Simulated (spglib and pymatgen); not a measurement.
An unreduced description of a crystal follows.

```xyz
7
Lattice="-4.4021 11.5434 -0.8010 -9.7502 9.5559 0.7908 0.8648 7.0290 0.4493" Properties=species:S:1:pos:R:3 pbc="T T T"
Li    -9.3082    17.7145    -0.1541
S    -12.7179    21.2504     0.0913
S     -3.7060     8.3628     0.0100
S     -5.8985    14.1785    -0.3996
S    -10.5083    15.5228     0.4827
Ti    -8.2236    14.7753     0.0584
Ti    -5.9907     9.1103     0.4343
```

Problem. What is the symmetry of this crystal? Give space group, standard cell and sites.

Solution. Monoclinic, point group 2/m, Pearson symbol mS14; the primitive cell holds 7 atoms. Sites, in one of the equivalent choices of origin:

Space group C2/m (No. 12); a = 13.6751 Å, b = 3.4241 Å, c = 5.9233 Å, α = γ = 90.00°, β = 115.14°

```csv
atom,site,symmetry,x,y,z
Li,2d,2/m,0.0000,0.5000,0.5000
Ti,4i,m,0.2464,0.0000,0.2405
S,4i,m,0.3675,0.0000,0.0341
S,4i,m,0.1356,0.0000,0.4731
```

The structure is the DFT-relaxed one (GGA, GGA+U or r2SCAN) of Materials Project entry mp-1223278. Analysis: spglib and pymatgen, 0.01 Å.
